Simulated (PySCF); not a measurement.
Gas-phase reaction: GaF3 + Cl2 ⇌ GaCl2 + 3 F

Method: PySCF energies plus ideal-gas RRHO corrections (1 bar). † marks an energy on the PBE0/def2-TZVP geometry and frequencies; other levels use their own. CCSD(T) freezes the core. 6-31G* has spherical d functions here. Open shells (unrestricted): GaCl2 (multiplicity 2), F (multiplicity 2, electronic degeneracy 6); the rest are closed-shell singlets. Spin-orbit splitting is ignored; it lowers the true energy and changes the entropy of F. B3LYP is the form with VWN-RPA correlation. Ga: all electrons, no relativistic terms. GaCl2: computed as isolated molecules; such fragments, hydroxides, amides, oligomers or adducts are transient or little studied in the gas. CCSD(T) isn't extrapolated to the basis-set limit; its ΔH°(298 K) is 874.4 kJ in def2-SVP and 941.3 kJ in def2-TZVPP. The harmonic model lacks anharmonicity and excited electronic states, which grow with temperature; levels with a mode under 35 cm⁻¹ are left out. Soft modes under 120 cm⁻¹ make the harmonic entropy rough for GaCl2.

ΔH° and ΔS° at 298 K: B3LYP/6-31G* 916 kJ, 270 J/K; B3LYP/def2-TZVP† 933 kJ, 269 J/K; CCSD(T)/def2-SVP† 874 kJ, 269 J/K; HF/6-31G* 489 kJ, 271 J/K; PBE0/def2-SVP† 896 kJ, 269 J/K.

Q: With the heat capacities included, give log10 K (1 bar) at 600, 800, 1000, 1600, 1800 K from B3LYP/6-31G*, B3LYP/def2-TZVP†, CCSD(T)/def2-SVP†, HF/6-31G*, PBE0/def2-SVP†.

A: 
```tsv
T (K)	B3LYP/6-31G*	B3LYP/def2-TZVP†	CCSD(T)/def2-SVP†	HF/6-31G*	PBE0/def2-SVP†
600	-65.5	-67.1	-62.0	-28.3	-63.9
800	-45.5	-46.7	-42.9	-17.6	-44.3
1000	-33.5	-34.5	-31.4	-11.1	-32.5
1600	-15.5	-16.1	-14.2	-1.5	-14.9
1800	-12.1	-12.7	-11.0	0.3	-11.6
```
